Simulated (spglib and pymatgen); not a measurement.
An unreduced description of a crystal follows.

```
CELL_PARAMETERS angstrom
      0.00000   -19.46864     0.00000
      7.65476    19.46864     0.00000
     -2.39358   -19.46864     8.51451
ATOMIC_POSITIONS crystal
  Cs 0.21792 0.60307 0.19036
  Cs 0.41816 0.22211 0.10916
  Cs 0.47378 0.60307 0.69036
  Cs 0.67402 0.22211 0.60916
  I  0.89190 0.22324 0.60356
  I  0.70109 0.04336 0.03158
  I  0.08905 0.68359 0.97766
  I  0.80289 0.14159 0.82186
  I  0.67820 0.60194 0.69596
  I  0.18909 0.68359 0.47766
  I  0.70319 0.78182 0.26794
  I  0.18875 0.04336 0.53158
  I  0.70285 0.14159 0.32186
  I  0.71077 0.68893 0.96005
  I  0.19085 0.78182 0.76794
  I  0.27867 0.13625 0.33947
  I  0.21374 0.22324 0.10356
  I  0.18117 0.13625 0.83947
  I  0.00004 0.60194 0.19596
  I  0.61327 0.68893 0.46005
  Tl 0.20961 0.60153 0.69573
  Tl 0.46827 0.60153 0.19573
  Tl 0.42367 0.22365 0.60379
  Tl 0.68233 0.22365 0.10379
```

### Question
Find the space group, the conventional cell and the occupied Wyckoff positions.

### Answer
Monoclinic, point group 2/m, Pearson symbol mP24; the primitive cell holds 24 atoms. Sites, in one of the equivalent choices of origin:

Space group P2₁/c (No. 14); a = 7.655 Å, b = 19.469 Å, c = 8.845 Å, α = 90.00°, β = 105.70°, γ = 90.00°

```tsv
atom	site	symmetry	x	y	z
Cs	4e	1	0.1905	0.3721	0.2906
Tl	4e	1	0.1889	0.6293	0.2960
I	4e	1	0.6308	0.2562	0.1318
I	4e	1	0.2763	0.5487	0.0603
I	4e	1	0.1894	0.1609	0.2962
I	4e	1	0.2710	0.9500	0.0779
```

Coordinates from mp-28332 of the Materials Project (computed, not measured). Worked out with spglib and pymatgen to 0.01 Å.
